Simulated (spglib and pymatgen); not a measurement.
Sm(ErS₂)₃: monoclinic, a = 10.9627 Å, b = 3.9329 Å, c = 11.2263 Å, α = 90.00°, β = 108.88°, γ = 90.00°.

### Question
Compute d for (-1 3 -1) and (2 0 -1) and their interplanar angle.

### Answer
d(-1 3 -1) = 1.285 Å, d(2 0 -1) = 5.400 Å, angle between normals 95.0°; both lie in the zone [-1 -1 -2].

### Question
Compute d for (1 0 -1) and (3 0 -1) and their interplanar angle.

### Answer
d(1 0 -1) = 9.023 Å, d(3 0 -1) = 3.654 Å, angle between normals 34.5°; both lie in the zone [0 -1 0].

### Question
Compute d for (3 -1 1) and (2 -1 3) and their interplanar angle.

### Answer
d(3 -1 1) = 2.392 Å, d(2 -1 3) = 2.148 Å, angle between normals 22.9°; both lie in the zone [-2 -7 -1].

The structure is the DFT-relaxed one (GGA, GGA+U or r2SCAN) of Materials Project entry mp-13283. (spglib and pymatgen; tolerance 0.01 Å.)
